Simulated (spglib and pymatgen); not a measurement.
# NdZnSn: one structure

The cell below is in an arbitrary setting: basis, origin, orientation and order of atoms are not standard.

```xyz
12
Lattice="-2.3080 3.2958 2.0679 -11.7850 -8.4149 -9.6383 12.1983 4.3635 11.6084" Properties=species:S:1:pos:R:3 pbc="T T T"
Nd    -0.3101     2.3747     4.1829
Nd     3.2131     3.6545     6.0755
Nd    -5.0486    -3.4806    -1.6702
Nd    -1.5254    -2.2009     0.2224
Sn     2.4795     0.6095     5.1616
Sn    -1.2853    -0.7580     3.1392
Sn    -7.8381    -1.7153    -2.6487
Sn    -4.0733    -0.3478    -0.6264
Zn     8.9485     2.9592     8.6366
Zn    -9.3893    -6.4129    -6.7897
Zn     6.3387     2.0113     7.2347
Zn    -0.2141     1.0540     1.4467
```

Task: What is the symmetry of this crystal? Give space group, standard cell and sites.

Result: Hexagonal, point group 6/mmm, Pearson symbol hP12; the primitive cell holds 12 atoms. Sites, in one of the equivalent choices of origin:

Space group P6₃/mmc (No. 194); a = b = 4.524 Å, c = 16.797 Å, α = β = 90.00°, γ = 120.00°

| atom | site | symmetry | x | y | z |
|---|---|---|---|---|---|
| Nd | 2b | -6m2 | 0.0000 | 0.0000 | 0.2500 |
| Nd | 2a | -3m. | 0.0000 | 0.0000 | 0.0000 |
| Zn | 4f | 3m. | 0.3333 | 0.6667 | 0.1574 |
| Sn | 4f | 3m. | 0.6667 | 0.3333 | 0.1164 |

Coordinates from mp-20201 of the Materials Project (computed, not measured). (spglib and pymatgen; tolerance 0.01 Å.)
